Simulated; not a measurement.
Checking a run of the unnamed code on CuGe2 (I4/mcm, 6 atoms in the cell). The aim is a self-consistent single point with DFT, PBEsol, plane waves, default PAW files made with PBE.

Cell that was meant: a = 4.8946 Å, b = 4.8946 Å, c = 4.8946 Å, α = 104.16°, β = 104.16°, γ = 120.72°.

Part of the input:

Input for the unnamed code:
```yaml
    - { symbol: Cu, position: [0.250000, 0.250000, 0.000000] }
basis:
  ecutwfc: 30.9 Ry
  ecutrho_ratio: 1
kpoints:
  mp_grid:
    grid: [9, 9, 9]
```

Output (repeated stretches shortened):

```
WARN basis.ecutrho_ratio = 1 (ecutrho = 420.4159175005146 eV) is below the records' recommended cutoff
   [... lines left out ...]
PAW frozen core: Cu, regenerated for the run's functional, and the local potential with it
Initial density: superposition of atomic densities (neutral atoms: chi_scale 0, normalization atom), corrected by the library's trained network
Initial wavefunctions: pseudopotential atomic-orbital guess
Eigensolver: davidson
Functional: x = pbesol(κ = 0.804, μ = 0.12345679012345678), c = pbesol(β = 0.046)
SCF iter   1: F=—  HF=-30206.771082 eV  |F-HF|=—  |Δ(HF+E_count)|=         —  Δρ=8.16e-3  dr2=4.32e-2  ethr=1.77e-3  ⟨swp⟩=5.8  Hψ=13779  notcnv=0  defer=1
all-band conjugate gradients solve this SCF's bands
preconditioner: auto → LDOS
SCF iter   2: F=—  HF=-30206.778922 eV  |F-HF|=—  |Δ(HF+E_count)|=   7.84e-3  S|Δr|=    0.00e0  Δρ=1.08e-2  dr2=5.55e-2  ethr=4.60e-5  ⟨swp⟩=2.0  Hψ=8621  notcnv=0  defer=1
   [... lines left out ...]
SCF iter   5: F=—  HF=-30206.763280 eV  |F-HF|=—  |Δ(HF+E_count)|=   2.84e-4  S|Δr|=    0.00e0  Δρ=1.23e-4  dr2=7.90e-6  ethr=6.82e-7  ⟨swp⟩=2.0  Hψ=7175  notcnv=0  defer=1
SCF iter   6: F=—  HF=-30206.763295 eV  |F-HF|=—  |Δ(HF+E_count)|=   1.47e-5  S|Δr|=    0.00e0  Δρ=1.85e-5  dr2=1.49e-7  ethr=8.40e-9  ⟨swp⟩=2.0  Hψ=7563  notcnv=0  defer=1
SCF iter   7: F=-30206.763295 eV  HF=-30206.763295 eV  |F-HF|=1.42e-8  |Δ(HF+E_count)|=   9.39e-9  S|Δr|=    0.00e0  Δρ=4.55e-6  dr2=1.60e-8  ethr=1.06e-10  ⟨swp⟩=7.1  Hψ=14436  notcnv=0
SCF 1 converged in 7 iterations: F = -30206.763295 eV  dr2 = 1.60e-8
Stability not checked (fill_not_monotonic)
Free energy (F): -30206.763295 eV
Internal energy: -30206.755830 eV  (E = F + TS)
E sigma→0 (E₀):  -30206.760807 eV
Entropy (-TS):   -0.007465 eV (-1.244 meV/atom)
Fermi energy:    14.800036 eV
--- Forces (eV/Å), atoms counted from 1 ---
  atom   1  Ge     0.12024309     0.12024309     0.00000000
  atom   2  Ge     0.12024309    -0.12024309     0.00000000
  atom   3  Ge    -0.12024309     0.12024309     0.00000000
   [... lines left out ...]
  P = ⅓ Tr σ = 102.8859 GPa (1028.859 kbar)
  The stress holds the Pulay correction, which leaves out the density cutoff's part. Without it, at fixed plane waves, as pw.x and ABINIT print it …
settings of this run that can trade accuracy for cost: basis.ecutrho_ratio < 4. Do not mix this run's numbers with those of runs without the same settings …
```

Task: Can these results be used? Check the input.

Result: The run is not sound. The fault is a density cutoff or grid that is too coarse. The density and potential grid has to resolve products of orbitals and any augmentation charge. To fix it, restore the density cutoff. The run converged in 7 iterations without an error; against the sound input the free energy goes down by 2.68 eV/atom, the pressure goes from 8.37 to 102.9 GPa and the largest force goes from 0.208 to 0.170 eV/Å. The full log also holds (shortened here): “WARN basis.ecutrho_ratio = 1 (ecutrho = 420.4159175005146 eV) is below the records' recommended cutoff”. At a fixed set of plane waves, without the program's Pulay estimate, the pressure is 102.78 GPa against 8.31 GPa.

The sound input it was made from differs as follows (other fixes are possible):
```diff
-  ecutrho_ratio: 1
```

With that input, the run converged in 8 iterations: free energy E − TS (on the zero of these files) -30190.7096 eV; Fermi level (on the code's own zero) 14.80 eV; pressure 8.37 GPa; largest force (vector length) 0.208 eV/Å (DFT, PBEsol, plane waves, default PAW files made with PBE).

On the sound input: the starting cell was generated: these elements placed on a structure prototype, without a prior relaxation; it need not be a known phase or ordering of this composition. Spin polarisation is off. With a pressure of about 8 GPa the cell is away from its equilibrium volume at this level. The unnamed code's pressure includes its estimate of the finite-basis (Pulay) stress.
